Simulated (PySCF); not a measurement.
Gas-phase reaction: SiCl + H ⇌ SiHCl

Method: PySCF energies plus ideal-gas RRHO corrections (1 bar). † marks an energy on the PBE0/def2-TZVP geometry and frequencies; other levels use their own. CCSD(T) freezes the core. 6-31G* has spherical d functions here. Open shells (unrestricted): SiCl (multiplicity 2), H (multiplicity 2); the rest are closed-shell singlets. Spin-orbit splitting is ignored; it lowers the true energy and changes the entropy of SiCl. B3LYP is the form with VWN-RPA correlation. SiHCl: computed as isolated molecules; such fragments, hydroxides, amides, oligomers or adducts are transient or little studied in the gas. CCSD(T) isn't extrapolated to the basis-set limit.

| level | ΔH°(298 K), kJ |
|---|---|
| B3LYP/6-31G* | -298 |
| CCSD(T)/def2-TZVPP† | -304 |
| HF/6-31G* | -217 |
| HF/def2-TZVP† | ? |
| M06-2X/def2-TZVP† | ? |
| PBE/def2-SVP | ? |
| r2SCAN/def2-TZVP† | ? |
| ωB97M-V/def2-TZVP† | -311 |

### Question
What belongs in the gaps?

### Answer

- HF/def2-TZVP†, ΔH°(298 K), kJ: -221
- M06-2X/def2-TZVP†, ΔH°(298 K), kJ: -304
- PBE/def2-SVP, ΔH°(298 K), kJ: -289
- r2SCAN/def2-TZVP†, ΔH°(298 K), kJ: -293
